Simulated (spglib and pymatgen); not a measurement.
Ce2Ni7 in P6₃/mmc

Space group P6₃/mmc (No. 194); a = b = 4.909 Å, c = 24.463 Å, α = β = 90.00°, γ = 120.00°

```
atom  site  symmetry       x       y       z
----  ----  --------  ------  ------  ------
Ce      4f       3m.  0.3333  0.6667  0.0307
Ce      4f       3m.  0.3333  0.6667  0.1747
Ni      2a      -3m.  0.0000  0.0000  0.0000
Ni      4e       3m.  0.0000  0.0000  0.1676
Ni      4f       3m.  0.6667  0.3333  0.1674
Ni      6h       mm2  0.3327  0.1663  0.2500
Ni     12k       .m.  0.3339  0.1669  0.0851
```

### Question
What layers does a cut along (110) meet, and what is the surface unit cell?

### Answer
Surface mesh 8.503 Å × 24.463 Å, angle 90.0°, area 208.00 Å². The stacking repeats (up to a lateral shift) every 2.455 Å. Layers (atoms within 0.1 Å grouped), per mesh:

```tsv
layer	height (Å)	atoms	gap to next (Å)
1	0.00	Ce8 Ni16	1.23
2	1.23	Ni12	1.23
```

Coordinates from mp-1204381 of the Materials Project (computed, not measured). By spglib and pymatgen, symprec 0.01 Å.
